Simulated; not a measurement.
A self-consistent single point of BAs (F-43m, 2 atoms in the cell) with the unnamed code

Level of theory: HSE06, PAW files made with PBE (plane waves; the unnamed code).

This input was run:

Input for the unnamed code:
```yaml
# BAs
crystal:
  lattice:
    - [0.00000000, 2.43251600, 2.43251600]
    - [2.43251600, 0.00000000, 2.43251600]
    - [2.43251600, 2.43251600, 0.00000000]
  atoms:
    - { symbol: B, position: [0.25000000, 0.25000000, 0.25000000] }
    - { symbol: As, position: [0.00000000, 0.00000000, 0.00000000] }
basis:
  ecutwfc: 30.9 Ry
kpoints:
  mp_grid:
    grid: [9, 9, 9]
hamiltonian:
  xc: hse06
  pseudopotentials:
    paw: { folder: ./paw }
    kind: paw
scf:
  occupations:
    method: gaussian
    width: 0.0015 Ry
output:
  forces: true
  eigenvalues: true
  stress: true
```

Output, abridged:

```
WARN output.stress: scf.convergence.dr2_threshold = 1e-7 eV (the SCF's general default) is looser than the 2e-10 eV advised for a printed stress (1e-10 eV for …
WARN output.stress: scf.exx.energy_threshold = 1e-6 eV is looser than the 2e-8 eV advised for a stress under a hybrid functional (1e-8 eV for each atom of the …
WARN dft: RAYON_NUM_THREADS=1 ignored (pool sized by the plan → 1); use --threads N
Pseudopotentials: kind: paw
Pseudopotential: B, paw, valence charge 3
Pseudopotential: As, paw, valence charge 15
Crystal: 2 atoms, lattice volume = 28.787 Å³
Basis set: ecut = 420.4159175005146 eV, 537 PW (Γ), exchange–correlation on 48×48×48 points (8 copies of the dense FFT grid, shifted against one another)
Bands: 13, of which v1, the nominal top of the filled ones, is band 9 counted from 1 (8 counted from 0)
Symmetry: 24 space group operations
Space group: F-43m (ITA 216), of the structure as read, at distance tolerance 3.1e-5 Å
k-points: 35 of 729 (time reversal used)
PAW frozen core: B, regenerated for the run's functional, and the local potential with it
PAW frozen core: As, regenerated for the run's functional, and the local potential with it
Initial density: superposition of atomic densities (chi_scale 0.1, normalization cell, long waves kept (reshape's long-wave potential 0.00 eV rms))
Initial wavefunctions: pseudopotential atomic-orbital guess
Eigensolver: davidson
Functional: x = pbe(κ = 0.804, μ = 0.2195149727645171), c = pbe(β = 0.06672455060314922), warm-up for x = pbe(κ = 0.804, μ = 0.2195149727645171) + 0.25 (exact − pbe) at short range (hse, ω = 0.20786987370883472 Å⁻¹), c = pbe(β = [...]
   [... inner SCF lines left out ...]
SCF 1 stopped early in 5 iterations: F = -5012.097554 eV  dr2 = 6.81e-5
Functional: x = pbe(κ = 0.804, μ = 0.2195149727645171) + 0.25 (exact − pbe) at short range (hse, ω = 0.20786987370883472 Å⁻¹), c = pbe(β = 0.06672455060314922); HSE06 as pw.x's `hse` composes it (authors' and Libxc's form: `xc: wpbeh`)
Exchange kernel: α = 0.2500, screened, ω = 0.2079 Å⁻¹, Wigner–Seitz truncation, v(0) = 1046.9296 eV·Å³, q-mesh 9×9×9, nearest image of the exchange supercell L = 30.96 Å, pair-density grid 15×15×15, without the augmentation charges, whose exchange [...]
SCF 2 stopped early in 5 iterations: F = -5013.460503 eV  dr2 = 1.06e-6
hybrid outer 1: dexx = +4.680e-3 eV, tail = 4.67e-5 eV
Exchange kernel: α = 0.2500, screened, ω = 0.2079 Å⁻¹, Wigner–Seitz truncation, v(0) = 1046.9296 eV·Å³, q-mesh 9×9×9, nearest image of the exchange supercell L = 30.96 Å, pair-density grid 15×15×15, without the augmentation charges, whose exchange [...]
SCF 3 converged in 4 iterations: F = -5013.460795 eV  dr2 = 1.90e-9
hybrid outer 2: dexx = +1.186e-6 eV, tail = 2.79e-8 eV, Δε = 3.40e-3 eV (about 1.22e-4 eV left of the loop's levels)
hybrid SCF converged: 2 outer / 9 inner (+5 warm-up), last move |dexx| = 1.19e-6 eV, tail = 2.79e-8 eV
Stability not checked (fock_operator)
Free energy (F): -5013.460795 eV
Frozen-core exchange: fock
Harris-Foulkes:  -5013.460795 eV  (|F-HF|=1.34e-10)
Internal energy: -5013.460795 eV  (E = F + TS)
E sigma→0 (E₀):  -5013.460795 eV
Fermi energy:    10.455677 eV
--- Per-component energies (eV) ---
  E_band       = -277.535001
  E_kinetic    = 143.595271
  E_local      = -2001.288547  (includes V_loc(G=0)·N_el)
  E_nonlocal   = -386.103524
  E_hartree    = 1120.098944
  E_xc         = -83.409058
  E_vxc        = -90.025030  (∫ρ·V_xc dr)
  E_exx        = -66.475120  (= α·E_x^exact, valence–valence)
  E_paw        = -2044.558604  (= ΣΔE_a)
  E_vpaw       = -50.961905  (= ΣTr[D̂ρ^β])
  E_aug_tail   = 0.000002  (compensation charges beyond the density's cutoff)
  E_ewald      = -1694.547366
  E_core_change = -0.772793  (= ΣΔE_core)
  E_smearing   = -0.000000  (= −TS)
  E_closure    = -0.000001  (closes the sum)
  Σ components = -5013.460795   (vs F -5013.460795, Δ=0.00e0)
--- Forces (eV/Å), atoms counted from 1 ---
  atom   1  B     -0.00000000    -0.00000000     0.00000000
  atom   2  As    -0.00000000     0.00000000    -0.00000000
  max |Σ_I F_I| component: 3.77e-16 eV/Å
--- Stress (GPa, compression-positive) ---
       -7.584386      -0.000000      -0.000000
       -0.000000      -7.584386       0.000000
       -0.000000       0.000000      -7.584386
  P = ⅓ Tr σ = -7.5844 GPa (-75.844 kbar)
  The stress holds the Pulay correction. Without it, at fixed plane waves, as pw.x and ABINIT print it: P = -7.6543 GPa
--- Band table (eV; the first three rows and the last of 35) ---
  k-point 0: bands = ["-29.7804", "-29.7804", "-29.7804", "-29.7581", "-29.7581", "-6.9374", "9.4901", "9.4901", "9.4901", "13.5299", "13.5299", "13.5299", "14.6022"]
  k-point 1: bands = ["-29.7801", "-29.7797", "-29.7797", "-29.7580", "-29.7580", "-6.7250", "7.7791", "9.1339", "9.1339", "13.5719", "14.0085", "14.0085", "15.7891"]
  k-point 2: bands = ["-29.7793", "-29.7779", "-29.7779", "-29.7578", "-29.7578", "-6.1019", "4.9636", "8.4731", "8.4731", "13.2213", "14.8139", "14.8139", "17.7937"]
  k-point 34: bands = ["-29.7784", "-29.7740", "-29.7683", "-29.7601", "-29.7557", "-2.5855", "0.8878", "3.7184", "4.6510", "15.2230", "15.9297", "16.6387", "18.7840"]
```

The run converged, with 14 iterations in all over 3 SCF loops.

The starting cell comes from a database of computed structures (which also holds hypothetical and non-ambient phases and stackings), without a prior relaxation at this level. Its lattice was rescaled by a random factor within 2.5 % of one. With a pressure of about -8 GPa the cell is away from its equilibrium volume at this level. The unnamed code's pressure includes its estimate of the finite-basis (Pulay) stress.

Cost on one core of a shared machine: roughly 50 s.
